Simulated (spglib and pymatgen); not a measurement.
```
LaCeOs4
1.0
    0.00000     3.83277     3.83277
    3.83277     0.00000     3.83277
    3.83277     3.83277     0.00000
La Ce Os
1 1 4
Direct
  0.00000   0.00000   0.00000
  0.25000   0.25000   0.25000
  0.62483   0.12551   0.62483
  0.62483   0.62483   0.12551
  0.62483   0.62483   0.62483
  0.12551   0.62483   0.62483
```

### Question
Give the reciprocal lattice vectors (with 2π) and the volume of the Brillouin zone.

### Answer
rows in 1/Å:
```
-0.8197   0.8197   0.8197
 0.8197  -0.8197   0.8197
 0.8197   0.8197  -0.8197
```

Zone volume 2.203 Å⁻³.

### Question
How many irreducible k-points remain of a Γ-centred 10×10×10 mesh, with time reversal?

### Answer
47 of 1000.

### Question
Which high-symmetry points and path would a band plot use?

### Answer
One answer among several that fit: the path of Hinuma et al. (seekpath, lattice type cF2): Γ–X, X–U, K–Γ, Γ–L, L–W, W–X.

```tsv
point	k1	k2	k3
Γ	0.0000	0.0000	0.0000
X	0.5000	0.0000	0.5000
U	0.6250	0.2500	0.6250
K	0.3750	0.3750	0.7500
L	0.5000	0.5000	0.5000
W	0.5000	0.2500	0.7500
```

The structure is the DFT-relaxed one (GGA, GGA+U or r2SCAN) of Materials Project entry mp-1222924. Worked out with spglib and pymatgen to 0.01 Å.
